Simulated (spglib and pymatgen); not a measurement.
# FeNiAs$_{4}$: one structure

The cell below is in an arbitrary setting: basis, origin, orientation and order of atoms are not standard.

```yaml
crystal:
  lattice:
    - [4.27388, -6.84622, 2.33627]
    - [1.54028, 2.64892, 0.71001]
    - [-4.31856, 0.79322, 6.40917]
  atoms:
    - { symbol: As, position: [0.09310, 0.91812, 0.98860] }
    - { symbol: As, position: [0.41433, 0.23935, 0.03539] }
    - { symbol: As, position: [0.59310, 0.41812, 0.48860] }
    - { symbol: As, position: [0.22455, 0.54956, 0.35209] }
    - { symbol: As, position: [0.28289, 0.60790, 0.67189] }
    - { symbol: As, position: [0.78289, 0.10790, 0.17189] }
    - { symbol: As, position: [0.72455, 0.04956, 0.85209] }
    - { symbol: As, position: [0.91433, 0.73935, 0.53539] }
    - { symbol: Fe, position: [0.50372, 0.32873, 0.76199] }
    - { symbol: Fe, position: [0.00372, 0.82873, 0.26199] }
    - { symbol: Ni, position: [0.50372, 0.82873, 0.26199] }
    - { symbol: Ni, position: [0.00372, 0.32873, 0.76199] }
```

**Question.** What is the symmetry of this crystal? Give space group, standard cell and sites.

**Answer.** Monoclinic, point group 2/m, Pearson symbol mP6; the primitive cell holds 6 atoms. Sites, in one of the equivalent choices of origin:

Space group P2/m (No. 10); a = 5.0801 Å, b = 3.1454 Å, c = 5.8925 Å, α = γ = 90.00°, β = 90.17°

```tsv
atom	site	symmetry	x	y	z
Fe	1h	2/m	0.5000	0.5000	0.5000
Ni	1a	2/m	0.0000	0.0000	0.0000
As	2n	m	0.3160	0.5000	0.1372
As	2m	m	0.1891	0.0000	0.6307
```

Coordinates from mp-1224951 of the Materials Project (computed, not measured). (spglib and pymatgen; tolerance 0.01 Å.)
